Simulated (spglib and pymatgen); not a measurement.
The cell below is in an arbitrary setting: basis, origin, orientation and order of atoms are not standard.

```yaml
crystal:
  lattice:
    - [4.07320, 0.00000, -14.03878]
    - [2.03660, 6.96666, 0.00000]
    - [0.00000, -13.93333, 0.00000]
  atoms:
    - { symbol: Cu, position: [0.43479, 0.67505, 0.38682] }
    - { symbol: Cu, position: [0.93479, 0.67505, 0.56202] }
    - { symbol: K, position: [0.43479, 0.67505, 0.11679] }
    - { symbol: K, position: [0.93479, 0.67505, 0.83205] }
    - { symbol: Nd, position: [0.74732, 0.04999, 0.27728] }
    - { symbol: Nd, position: [0.62226, 0.30011, 0.67156] }
    - { symbol: Nd, position: [0.24732, 0.04999, 0.04650] }
    - { symbol: Nd, position: [0.12226, 0.30011, 0.90234] }
    - { symbol: S, position: [0.29989, 0.94485, 0.62208] }
    - { symbol: S, position: [0.68479, 0.17505, 0.97442] }
    - { symbol: S, position: [0.43479, 0.67505, 0.79450] }
    - { symbol: S, position: [0.06969, 0.40525, 0.32676] }
    - { symbol: S, position: [0.93479, 0.67505, 0.15434] }
    - { symbol: S, position: [0.56969, 0.40525, 0.35228] }
    - { symbol: S, position: [0.79989, 0.94485, 0.59656] }
    - { symbol: S, position: [0.18479, 0.17505, 0.47442] }
```

Task: What is the symmetry of this crystal? Give space group, standard cell and sites.

Result: Orthorhombic, point group mmm, Pearson symbol oS32; the primitive cell holds 16 atoms. Sites, in one of the equivalent choices of origin:

Space group Cmcm (No. 63); a = 4.073 Å, b = 13.933 Å, c = 14.039 Å, α = β = γ = 90.00°

```tsv
atom	site	symmetry	x	y	z
K	4c	m2m	0.0000	0.1076	0.2500
Nd	8f	m..	0.0000	0.3654	0.0625
Cu	4c	m2m	0.0000	0.1624	0.7500
S	4a	2/m..	0.0000	0.0000	0.0000
S	8f	m..	0.0000	0.7372	0.1151
S	4c	m2m	0.0000	0.4299	0.2500
```

Structure: Materials Project mp-11603, relaxed with DFT. Worked out with spglib and pymatgen to 0.01 Å.
